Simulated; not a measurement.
The program is run on Te8I3 (Cm, 11 atoms in the cell), and the run fails. The aim is a self-consistent single point with DFT, LDA (PW92), plane waves, default PAW files made with PBE.

Cell that was meant: a = 3.2495 Å, b = 3.2495 Å, c = 90.4492 Å, α = 90.62°, β = 90.62°, γ = 91.16°.

Part of the input:

Input for the program:
```yaml
    - { symbol: I, position: [0.52419000, 0.52419000, 0.24170000] }
    - { symbol: I, position: [0.52075000, 0.52075000, 0.08447000] }
kpoints:
  mp_grid: { grid: [1, 1, 1] }
hamiltonian:
  xc: lda
  pseudopotentials: { kind: paw }
scf:
  occupations: { method: fermi_dirac, width: 0.001 eV }
output:
  forces: true
  eigenvalues: true
```

Output, abridged:

```
SCF iter   1: F=—  HF=-76629.105083 eV  |F-HF|=—  |Δ(HF+E_count)|=         —  Δρ=3.56e-2  dr2=1.33e2  ethr=1.77e-3  ⟨swp⟩=8.0  Hψ=480  notcnv=0  defer=4
all-band conjugate gradients solve this SCF's bands
preconditioner: auto → LDOS
SCF iter   2: F=—  HF=-76727.310682 eV  |F-HF|=—  |Δ(HF+E_count)|=    9.82e1  Δρ=8.90e-2  dr2=2.84e3  ethr=1.77e-3  ⟨swp⟩=5.0  Hψ=293  notcnv=0  defer=12  recentre
   [... lines left out ...]
SCF iter  97: F=—  HF=-76622.916969 eV  |F-HF|=—  |Δ(HF+E_count)|=   1.26e-5  Δρ=1.05e-5  dr2=2.68e-5  ethr=4.80e-8  ⟨swp⟩=1.0  Hψ=99  notcnv=0
SCF iter  98: F=—  HF=-76622.916969 eV  |F-HF|=—  |Δ(HF+E_count)|=   3.77e-8  Δρ=8.79e-6  dr2=1.75e-5  ethr=1.49e-8  ⟨swp⟩=5.0  Hψ=265  notcnv=0
SCF iter  99: F=—  HF=-76622.916969 eV  |F-HF|=—  |Δ(HF+E_count)|=   2.54e-7  Δρ=6.30e-6  dr2=1.80e-5  ethr=9.77e-9  ⟨swp⟩=2.0  Hψ=246  notcnv=0
SCF iter 100: F=—  HF=-76622.916969 eV  |F-HF|=—  |Δ(HF+E_count)|=   1.78e-7  Δρ=4.55e-6  dr2=7.86e-6  ethr=9.77e-9  ⟨swp⟩=4.0  Hψ=248  notcnv=0
Error: did not converge after 100 iterations: dr2 = 7.86e-6 (threshold 1.00e-7), under the density mixer `msr1`, which `scf.mixing.algorithm: auto` chose by the deck's other keys (type `scf.mixing.algorithm: msr1` to keep it); raise `scf.max_iter`, which need not help a stalled SCF, or adjust the mixing (`scf.mixing`) or, under a smearing, its width (`scf.occupations.width`, in either direction: another width is another result); this SCF holds its density and magnetisation to the symmetry operations that it keeps, and cannot end on a state that breaks one of them: if the state sought breaks one, re-run with `crystal.symmetry.detect: false`, without `crystal.symmetry.time_reversal: [...]
```

**Question.** What caused this, and what should be changed?

**Answer.** The fault is a very narrow smearing on a coarse mesh in a metal. With few k-points and almost sharp occupations, levels near the Fermi level switch between full and empty, and the Fermi surface is badly sampled. To fix it, use a denser mesh with a moderate width. The run ended unconverged after 100 iterations.

The sound input it was made from differs as follows (other fixes are possible):
```diff
-  mp_grid: { grid: [1, 1, 1] }
+  mp_grid: { grid: [5, 5, 1] }
-  occupations: { method: fermi_dirac, width: 0.001 eV }
+  occupations: { method: fermi_dirac, width: 0.136 eV }
```

With that input, the run converged in 10 iterations: free energy E − TS (on the zero of these files) -76683.5102 eV; Fermi level (on the code's own zero) 0.09 eV; pressure -1.33 GPa; largest force (vector length) 0.822 eV/Å (DFT, LDA (PW92), plane waves, default PAW files made with PBE).

On the sound input: the starting cell comes from a database of computed structures (which also holds hypothetical and non-ambient phases and stackings), without a prior relaxation at this level. Spin-orbit coupling is off. The program's pressure includes its estimate of the finite-basis (Pulay) stress. Without a gap this mesh is coarse (it stands for a supercell whose shortest vector is 16 Å).
